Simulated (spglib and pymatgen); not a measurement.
## Mg₉Si₅ in P6₃/m

Space group P6₃/m (No. 176); a = 7.1346 Å, b = 7.1346 Å, c = 12.2939 Å, α = 90.00°, β = 90.00°, γ = 120.00°

| atom | site | symmetry | x | y | z |
|---|---|---|---|---|---|
| Mg | 12i | 1 | 0.4050 | 0.3223 | 0.0833 |
| Mg | 6h | m.. | 0.0724 | 0.3463 | 0.2500 |
| Si | 4e | 3.. | 0.0000 | 0.0000 | 0.1004 |
| Si | 2d | -6.. | 0.6667 | 0.3333 | 0.2500 |
| Si | 4f | 3.. | 0.3333 | 0.6667 | 0.0868 |

Q: Generate every atomic position in the conventional cell.

A: 28 atoms, in fractional coordinates:

```
atom       x       y       z
----  ------  ------  ------
Mg    0.0827  0.4050  0.5833
Mg    0.0827  0.4050  0.9167
Mg    0.3223  0.9173  0.5833
Mg    0.3223  0.9173  0.9167
Mg    0.4050  0.3223  0.0833
Mg    0.4050  0.3223  0.4167
Mg    0.5950  0.6777  0.5833
Mg    0.5950  0.6777  0.9167
Mg    0.6777  0.0827  0.0833
Mg    0.6777  0.0827  0.4167
Mg    0.9173  0.5950  0.0833
Mg    0.9173  0.5950  0.4167
Mg    0.0724  0.3463  0.2500
Mg    0.2739  0.9276  0.2500
Mg    0.3463  0.2739  0.7500
Mg    0.6537  0.7261  0.2500
Mg    0.7261  0.0724  0.7500
Mg    0.9276  0.6537  0.7500
Si    0.0000  0.0000  0.1004
Si    0.0000  0.0000  0.3996
Si    0.0000  0.0000  0.6004
Si    0.0000  0.0000  0.8996
Si    0.3333  0.6667  0.7500
Si    0.6667  0.3333  0.2500
Si    0.3333  0.6667  0.0868
Si    0.3333  0.6667  0.4132
Si    0.6667  0.3333  0.5868
Si    0.6667  0.3333  0.9132
```

The structure is the DFT-relaxed one (GGA, GGA+U or r2SCAN) of Materials Project entry mp-542854. By spglib and pymatgen, symprec 0.01 Å.
